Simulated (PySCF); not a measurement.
Gas-phase reaction: 2 AlClF₂ + 4 F ⇌ Al₂F₆ + 2 ClF

Computed with PySCF (xtb for GFN2) and rigid-rotor harmonic-oscillator thermochemistry at 1 bar. Table values come from the NASA 1993 polynomials. After a fit of one offset per element over all species, the range-separated, M06-2X, PBE0/def2-QZVP and CCSD(T)/def2-TZVPP enthalpies, where run, lie to one side of the table for Al₂F₆ (+36 kJ/mol): a fault of the table's entry, another state or a shared error of the levels is possible; this was not checked at source. † marks an energy on the PBE0/def2-TZVP geometry and frequencies; other levels use their own. MP2 and CCSD(T) freeze the core. 6-31G* has spherical d functions here. Open shells (unrestricted): F (multiplicity 2); the rest are closed-shell singlets. GFN2 has no spin-polarisation term. Spin-orbit splitting is ignored; it lowers the true energy and changes the entropy of F. B3LYP is the form with VWN-RPA correlation. MP2 isn't extrapolated to the basis-set limit. CCSD(T) isn't extrapolated to the basis-set limit. The table's entry may be an old estimate for AlClF₂, Al₂F₆, ClF (not checked at source).

```tsv
level	ΔH°(298 K), kJ
table	-1053.5
B3LYP/6-31G*	…
CCSD(T)/def2-SVP†	…
GFN2-xTB	…
MP2/def2-SVP†	-996.0
PBE0/def2-QZVP†	…
r2SCAN/def2-TZVP†	-1021.9
LDA/def2-TZVP†	-1386.5
```

### Question
What belongs in the gaps?

### Answer

- B3LYP/6-31G*, ΔH°(298 K), kJ: -1051.9
- CCSD(T)/def2-SVP†, ΔH°(298 K), kJ: -929.1
- GFN2-xTB, ΔH°(298 K), kJ: -1040.2
- PBE0/def2-QZVP†, ΔH°(298 K), kJ: -999.9
